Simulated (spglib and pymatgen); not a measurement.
```
RbHgSbSe3
1.0
    7.89684     0.00000     0.00000
    0.00000    11.42429     0.00000
   -2.53736     0.00000     8.63045
Rb Hg Sb Se
4 4 4 12
Direct
  0.01623   0.24302   0.37950
  0.98377   0.75698   0.62050
  0.98377   0.74302   0.12050
  0.01623   0.25698   0.87950
  0.59039   0.24965   0.52157
  0.40961   0.75035   0.47843
  0.40961   0.74965   0.97843
  0.59039   0.25035   0.02157
  0.43580   0.50027   0.73305
  0.56420   0.49973   0.26695
  0.56420   0.00027   0.76695
  0.43580   0.99973   0.23305
  0.77073   0.44664   0.53946
  0.22927   0.55336   0.46054
  0.22927   0.94664   0.96054
  0.77073   0.05336   0.03946
  0.77223   0.05261   0.59635
  0.22777   0.94739   0.40365
  0.22777   0.55261   0.90365
  0.77223   0.44739   0.09635
  0.36997   0.22523   0.21745
  0.63003   0.77477   0.78255
  0.63003   0.72523   0.28255
  0.36997   0.27477   0.71745
```

**Question.** Compute the reciprocal basis b1, b2, b3 (a_i·b_j = 2π δ_ij).

**Answer.** rows in 1/Å:
```
0.7957  0.0000  0.2339
0.0000  0.5500  0.0000
0.0000  0.0000  0.7280
```

Zone volume 0.3186 Å⁻³.

**Question.** Reduce the Γ-centred 6×4×5 Monkhorst–Pack mesh by symmetry and time reversal: how many points are left?

**Answer.** 48 of 120.

The structure is the DFT-relaxed one (GGA, GGA+U or r2SCAN) of Materials Project entry mp-6300. By spglib and pymatgen, symprec 0.01 Å.
